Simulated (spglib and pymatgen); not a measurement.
Space group P2₁/c (No. 14); a = 6.3879 Å, b = 10.0753 Å, c = 6.8149 Å, α = γ = 90.00°, β = 104.23°

```csv
atom,site,symmetry,x,y,z
Na,4e,1,0.5843,0.3892,0.1661
Y,4e,1,0.1269,0.1661,0.0238
B,4e,1,0.6636,0.1003,0.1281
Te,2c,-1,0.0000,0.0000,0.5000
O,4e,1,0.4817,0.1729,0.0568
O,4e,1,0.0050,0.8499,0.3230
O,4e,1,0.2901,0.5617,0.1643
O,4e,1,0.7997,0.0624,0.0089
O,4e,1,0.1626,0.1151,0.3655
```

Problem. Generate every atomic position in the conventional cell.

Solution. 34 atoms, in fractional coordinates:

| atom | x | y | z |
|---|---|---|---|
| Na | 0.4157 | 0.6108 | 0.8339 |
| Na | 0.4157 | 0.8892 | 0.3339 |
| Na | 0.5843 | 0.1108 | 0.6661 |
| Na | 0.5843 | 0.3892 | 0.1661 |
| Y | 0.1269 | 0.1661 | 0.0238 |
| Y | 0.1269 | 0.3339 | 0.5238 |
| Y | 0.8731 | 0.6661 | 0.4762 |
| Y | 0.8731 | 0.8339 | 0.9762 |
| B | 0.3364 | 0.6003 | 0.3719 |
| B | 0.3364 | 0.8997 | 0.8719 |
| B | 0.6636 | 0.1003 | 0.1281 |
| B | 0.6636 | 0.3997 | 0.6281 |
| Te | 0.0000 | 0.0000 | 0.5000 |
| Te | 0.0000 | 0.5000 | 0.0000 |
| O | 0.4817 | 0.1729 | 0.0568 |
| O | 0.4817 | 0.3271 | 0.5568 |
| O | 0.5183 | 0.6729 | 0.4432 |
| O | 0.5183 | 0.8271 | 0.9432 |
| O | 0.0050 | 0.6501 | 0.8230 |
| O | 0.0050 | 0.8499 | 0.3230 |
| O | 0.9950 | 0.1501 | 0.6770 |
| O | 0.9950 | 0.3499 | 0.1770 |
| O | 0.2901 | 0.5617 | 0.1643 |
| O | 0.2901 | 0.9383 | 0.6643 |
| O | 0.7099 | 0.0617 | 0.3357 |
| O | 0.7099 | 0.4383 | 0.8357 |
| O | 0.2003 | 0.5624 | 0.4911 |
| O | 0.2003 | 0.9376 | 0.9911 |
| O | 0.7997 | 0.0624 | 0.0089 |
| O | 0.7997 | 0.4376 | 0.5089 |
| O | 0.1626 | 0.1151 | 0.3655 |
| O | 0.1626 | 0.3849 | 0.8655 |
| O | 0.8374 | 0.6151 | 0.1345 |
| O | 0.8374 | 0.8849 | 0.6345 |

Coordinates from mp-1194587 of the Materials Project (computed, not measured). By spglib and pymatgen, symprec 0.01 Å.
